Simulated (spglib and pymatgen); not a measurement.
Space group Pnma (No. 62); a = 8.0266 Å, b = 5.0577 Å, c = 9.9830 Å, α = 90.00°, β = 90.00°, γ = 90.00°

```json
[
 {"atom": "Gd", "site": "4c", "symmetry": ".m.", "x": "0.2590", "y": "0.2500", "z": "0.4352"},
 {"atom": "Cu", "site": "4c", "symmetry": ".m.", "x": "0.1483", "y": "0.2500", "z": "0.1454"},
 {"atom": "Cu", "site": "4c", "symmetry": ".m.", "x": "0.1858", "y": "0.7500", "z": "0.2412"},
 {"atom": "Cu", "site": "4c", "symmetry": ".m.", "x": "0.0618", "y": "0.2500", "z": "0.9059"},
 {"atom": "Cu", "site": "4c", "symmetry": ".m.", "x": "0.1042", "y": "0.7500", "z": "0.4815"},
 {"atom": "Cu", "site": "8d", "symmetry": "1", "x": "0.4382", "y": "0.0071", "z": "0.1910"}
]
```

The cell is strained by -2 % along [001]; perpendicular directions and fractional coordinates are kept.

Question: Give the symmetry of the changed crystal and its independent sites.

Answer: Orthorhombic, point group mmm (order 8, from 8), Pearson symbol oP28. (No energy is implied.) Sites in one of the equivalent settings:

Space group Pnma (No. 62); a = 8.0266 Å, b = 5.0577 Å, c = 9.7833 Å, α = 90.00°, β = 90.00°, γ = 90.00°

| atom | site | symmetry | x | y | z |
|---|---|---|---|---|---|
| Gd | 4c | .m. | 0.2590 | 0.2500 | 0.4352 |
| Cu | 4c | .m. | 0.1483 | 0.2500 | 0.1454 |
| Cu | 4c | .m. | 0.1858 | 0.7500 | 0.2412 |
| Cu | 4c | .m. | 0.0618 | 0.2500 | 0.9059 |
| Cu | 4c | .m. | 0.1042 | 0.7500 | 0.4815 |
| Cu | 8d | 1 | 0.4382 | 0.0071 | 0.1910 |

The structure is the DFT-relaxed one (GGA, GGA+U or r2SCAN) of Materials Project entry mp-1194708. Analysis: spglib and pymatgen, 0.01 Å.
